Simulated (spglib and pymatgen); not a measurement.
```
MnTl2SnTe4
1.0
   -4.33971     4.33971     3.55045
    4.33971    -4.33971     3.55045
    4.33971     4.33971    -3.55045
Mn Tl Sn Te
1 2 1 4
Cartesian
  0.00000   0.00000   3.55045
  4.33971   0.00000   0.00000
  0.00000   4.33971   0.00000
  0.00000   0.00000   0.00000
  1.52801  -1.52801   5.29940
  2.81170   2.81170  -1.74895
 -1.52801   1.52801   5.29940
  1.52801   1.52801   1.80150
```

Problem. Give the reciprocal lattice vectors (with 2π) and the volume of the Brillouin zone.

Solution. rows in 1/Å:
```
0.0000  0.7239  0.8848
0.7239  0.0000  0.8848
0.7239  0.7239  0.0000
```

Zone volume 0.9274 Å⁻³.

Problem. Reduce the Γ-centred 4×4×4 Monkhorst–Pack mesh by symmetry and time reversal: how many points are left?

Solution. 13 of 64.

Coordinates from mp-569859 of the Materials Project (computed, not measured). (spglib and pymatgen; tolerance 0.01 Å.)
